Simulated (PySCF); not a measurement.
Gas-phase reaction: 2 Al2O + 4 FO ⇌ 4 AlOF + O2

Energies from PySCF, thermal terms from the rigid-rotor harmonic-oscillator model, ideal gas at 1 bar. The comparison is the NASA 1993 polynomial table, which mixes measured and estimated data. After a fit of one offset per element over all species, the range-separated, M06-2X, PBE0/def2-QZVP and CCSD(T)/def2-TZVPP enthalpies, where run, lie to one side of the table for Al2O (-34 kJ/mol), AlOF (+153 kJ/mol): a fault of the table's entry, another state or a shared error of the levels is possible; this was not checked at source. † marks an energy on the PBE0/def2-TZVP geometry and frequencies; other levels use their own. CCSD(T) freezes the core. 6-31G* has spherical d functions here. Open shells (unrestricted): FO (multiplicity 2), O2 (multiplicity 3); the rest are closed-shell singlets. Spin-orbit splitting is ignored; it lowers the true energy and changes the entropy of FO. B3LYP is the form with VWN-RPA correlation. For this reaction the table lies outside the span of B3LYP, CCSD(T), M06-2X, MP2, PBE0, r2SCAN, ωB97M-V, ωB97X-V in their largest bases here; which side is off was not settled. CCSD(T) isn't extrapolated to the basis-set limit. The table's entry may be an old estimate for Al2O, FO, AlOF (not checked at source). Warning, large T1 diagnostic: AlOF (CCSD(T)/def2-TZVPP†).

```tsv
level	ΔH°(298 K), kJ
table	-2471.1
B3LYP/def2-TZVP†	-1755.8
CCSD(T)/def2-TZVPP†	___
HF/6-31G*	-1340.7
PBE0/def2-SVP†	-1633.1
PBE0/def2-TZVP	___
LDA/def2-TZVP†	___
ωB97X-V/def2-TZVP†	___
```

Fill in the missing entries.


- CCSD(T)/def2-TZVPP†, ΔH°(298 K), kJ: -1829.0
- PBE0/def2-TZVP, ΔH°(298 K), kJ: -1727.7
- LDA/def2-TZVP†, ΔH°(298 K), kJ: -1859.7
- ωB97X-V/def2-TZVP†, ΔH°(298 K), kJ: -1748.2
